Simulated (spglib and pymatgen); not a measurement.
The cell below is in an arbitrary setting: basis, origin, orientation and order of atoms are not standard.

```
AlGaAs2
1.0
    2.13446     2.04802   -12.96176
    0.88814     4.31075    -5.37035
    4.84626     4.30643    -4.71924
Al As Ga
2 4 2
Cartesian
  3.33394   3.09891  -9.44825
  5.13391   6.38349  -8.01216
  5.51197   7.17885 -10.30514
  3.09017   5.02843  -7.95359
  6.13646   6.05028 -14.10891
  3.71200   3.89427 -11.74123
  5.75821   5.25454 -11.81483
  2.71192   4.23269  -5.65951
```

Q: Find the space group, the conventional cell and the occupied Wyckoff positions.

A: Trigonal, point group 3m, Pearson symbol hR4; the primitive cell holds 4 atoms. Sites, in one of the equivalent choices of origin:

Space group R3m, hexagonal axes (No. 160); a = 4.0113 Å, b = 4.0113 Å, c = 19.6376 Å, α = 90.00°, β = 90.00°, γ = 120.00°

| atom | site | symmetry | x | y | z |
|---|---|---|---|---|---|
| Al | 3a | 3m | 0.0000 | 0.0000 | 0.0002 |
| Ga | 3a | 3m | 0.0000 | 0.0000 | 0.4999 |
| As | 3a | 3m | 0.0000 | 0.0000 | 0.8752 |
| As | 3a | 3m | 0.0000 | 0.0000 | 0.3747 |

Coordinates from mp-1228891 of the Materials Project (computed, not measured). (spglib and pymatgen; tolerance 0.01 Å.)
